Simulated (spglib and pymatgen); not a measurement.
Simulated powder pattern, Fe Kα, λ = 1.93735 Å (kinematic, ideal powder, no thermal factors, no anomalous dispersion; the 14 strongest lines at most, above 1 %, up to 2θ = 90°):

| 2θ (°) | I/Imax (%) |
|---|---|
| 25.55 | 7.4 |
| 31.42 | 12 |
| 36.44 | 15 |
| 40.92 | 31 |
| 45.03 | 31 |
| 48.87 | 35 |
| 52.49 | 20 |
| 55.94 | 100 |
| 68.62 | 2.8 |
| 74.53 | 12 |
| 77.42 | 6.4 |
| 80.27 | 9.9 |
| 83.10 | 12 |
| 85.91 | 21 |

Task: To which candidate does the pattern belong?
A. CeSi2Ni9, I4₁/amd, origin choice 1 (No. 141), a = b = 9.7713 Å, c = 6.1541 Å, α = β = γ = 90.00°
B. Dy2Si5Ni3, Ibam (No. 72), a = 9.5239 Å, b = 11.0360 Å, c = 5.6348 Å, α = β = γ = 90.00°
C. Ce4SiRh12, Im-3m (No. 229), a = b = c = 8.2518 Å, α = β = γ = 90.00°
D. Ce3(SiNi3)2, Im-3m (No. 229), a = b = c = 8.7626 Å, α = β = γ = 90.00°

Result: D, Ce3(SiNi3)2, Im-3m (No. 229), a = b = c = 8.7626 Å, α = β = γ = 90.00°

Other candidates: Dy2Si5Ni3, DFT-relaxed, Materials Project mp-15205; Ce4SiRh12, DFT-relaxed, Materials Project mp-1190081; CeSi2Ni9, DFT-relaxed, Materials Project mp-1191823.

Structure: Materials Project mp-510324, relaxed with DFT. (spglib and pymatgen; tolerance 0.01 Å.)
